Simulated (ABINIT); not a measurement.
# ABINIT on CdS (F-43m, 2 atoms in the cell)

A self-consistent loop that failed, and attempts to fix it. Method: DFT, PBE, plane waves, PAW (JTH v2.0 PBE PAW).

Input:

```
# CdS, JTH v2.0 PBE PAW
pp_dirpath "./"
pseudos "Cd.GGA_PBE-JTH.xml, S.GGA_PBE-JTH.xml"
acell 3*1.0 Angstrom
rprim
        -0.0000000000    2.9550210000    2.9550210000
         2.9550210000   -0.0000000000    2.9550210000
         2.9550210000    2.9550210000   -0.0000000000
natom 2
ntypat 2
znucl 48 16
typat 1 2
xcart
         0.0000000000    0.0000000000    0.0000000000
         2.7920901913    2.7920901913    2.7920901913
ecut 21
pawecutdg 42
occopt 1
nband 11
kptopt 1
ngkpt 7 7 7
nshiftk 1
shiftk 0 0 0
nstep 100
toldfe 1.0e-09
prtwf 0
prtden 0
enunit 1
```

Log, with long lists cut:

```
--- !BeginCycle
solver: {iscf: 17, nstep: 100, nline: 4, wfoptalg: 10, }
tolerances: {toldfe: 1.00E-09, }
...

     iter   Etot(hartree)      deltaE(h)  residm     nres2
 ETOT  1  -57.809426792254    -5.781E+01 1.454E-01 7.525E+00
 ETOT  2  -57.921277598689    -1.119E-01 1.123E-01 6.138E+00
 ETOT  3  -57.927284045072    -6.006E-03 2.832E-01 1.148E+02
 ETOT  4  -57.919370302833     7.914E-03 9.762E-02 1.713E-01
 ETOT  5  -57.921128820531    -1.759E-03 5.162E-02 1.274E-01
   [... 91 lines left out ...]
 ETOT 97  -57.921091945430    -9.285E-08 1.027E-10 5.013E-02
 ETOT 98  -57.921091905312     4.012E-08 1.187E-10 5.009E-02
 ETOT 99  -57.921091853991     5.132E-08 6.423E-11 8.393E-03
 ETOT  100  -57.921091860263    -6.272E-09 2.805E-11 5.005E-02

 Cartesian components of stress tensor (hartree/bohr^3)
  sigma(1 1)= -4.70505080E-05  sigma(3 2)=  0.00000000E+00
  sigma(2 2)= -4.70505080E-05  sigma(3 1)=  0.00000000E+00
  sigma(3 3)= -4.70505080E-05  sigma(2 1)=  0.00000000E+00
 scprqt:  WARNING -
  nstep=  100 was not enough SCF cycles to converge;
  maximum energy difference=  6.272E-09 exceeds toldfe=  1.000E-09

 ----iterations are completed or convergence reached----

 reduced coordinates (array xred) for    2 atoms
       0.000000000000      0.000000000000      0.000000000000
       0.250000000000      0.250000000000      0.250000000000
 cartesian forces (eV/Angstrom) at end:
   [... lines left out ...]
 length scales=  1.889726132886  1.889726132886  1.889726132886 bohr
              =  1.000000000000  1.000000000000  1.000000000000 angstroms
 Fermi (or HOMO) energy (eV) =   3.16659   Average Vxc (eV)=  -8.78206
 Eigenvalues (   eV  ) for nkpt=  20  k points:
 prteigrs : prtvol=0 or 1, do not print more k-points.

--- !EnergyTerms
kinetic             :  1.73262202915795E+01
hartree             :  1.46636362393193E+01
xc                  : -6.99306640374971E+00
Ewald energy        : -4.21169215744597E+01
psp_core            :  1.50241794479382E+00
local_psp           : -4.54764909025420E+01
total_energy        : -5.79878497728615E+01
total_energy_eV     : -1.57792963938535E+03
...

-Cartesian components of stress tensor (GPa)         [Pressure=  1.3843E+00 GPa]
- sigma(1 1)= -1.38427350E+00  sigma(3 2)=  0.00000000E+00
- sigma(2 2)= -1.38427350E+00  sigma(3 1)=  0.00000000E+00
- sigma(3 3)= -1.38427350E+00  sigma(2 1)=  0.00000000E+00

 Calculation completed.
```

**Question.** Which changes of the SCF settings fix it?

**Answer.** One answer among several that fit: Convergence came with: rmm_diis: default → 1; nline: default → 6; occopt: 1 → 3; nband: 11 → 14; tsmear: default → 0.00734986 Ha. They agree within 1 meV/atom.

```csv
change,ending,iterations,energy (eV/atom),net moment (μB/atom)
diemac: default → 2,not converged,100,–,–
diemac: default → 50; dielng: default → 2 bohr,not converged,100,–,–
rmm_diis: default → 1,converged,61,-788.0902,–
nline: default → 6,converged,12,-788.0902,–
occopt: 1 → 3; nband: 11 → 14; tsmear: default → 0.00734986 Ha,converged,18,-788.0906,–
```

These are the values that this program gave, and no reference: the one-centre exchange-correlation terms come from a truncated expansion.

The starting cell comes from a database of computed structures (which also holds hypothetical and non-ambient phases and stackings), without a prior relaxation at this level. Its lattice was rescaled by a random factor within 2.5 % of one.
